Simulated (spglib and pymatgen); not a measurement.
Space group P6₃/mcm (No. 193); a = 8.475 Å, b = 8.475 Å, c = 6.248 Å, α = 90.00°, β = 90.00°, γ = 120.00°

```
atom  site  symmetry       x       y       z
----  ----  --------  ------  ------  ------
Y       4d       3.2  0.3333  0.6667  0.0000
Y       6g       m2m  0.2501  0.2501  0.2500
Si      6g       m2m  0.6112  0.6112  0.2500
H       2b      -3.m  0.0000  0.0000  0.0000
```

In the conventional cell, repeated periodically, the Y atom at (0.3333, 0.6667, 0.0000) of the first cell is removed; no atom relaxes.

Question: What space group results, and how do the sites split?

Answer: Trigonal, point group 32 (order 6, from 24), Pearson symbol hP17. Geometry alone; nothing is said of energy. Sites in one of the equivalent settings:

Space group P312 (No. 149); a = 8.475 Å, b = 8.475 Å, c = 6.248 Å, α = 90.00°, β = 90.00°, γ = 120.00°

| atom | site | symmetry | x | y | z |
|---|---|---|---|---|---|
| Y | 1d | 3.2 | 0.3333 | 0.6667 | 0.5000 |
| Y | 1f | 3.2 | 0.6667 | 0.3333 | 0.5000 |
| Y | 1e | 3.2 | 0.6667 | 0.3333 | 0.0000 |
| Y | 6l | 1 | 0.2501 | 0.2501 | 0.2500 |
| Si | 6l | 1 | 0.6112 | 0.6112 | 0.2500 |
| H | 1a | 3.2 | 0.0000 | 0.0000 | 0.0000 |
| H | 1b | 3.2 | 0.0000 | 0.0000 | 0.5000 |

Coordinates from mp-1189066 of the Materials Project (computed, not measured). (spglib and pymatgen; tolerance 0.01 Å.)
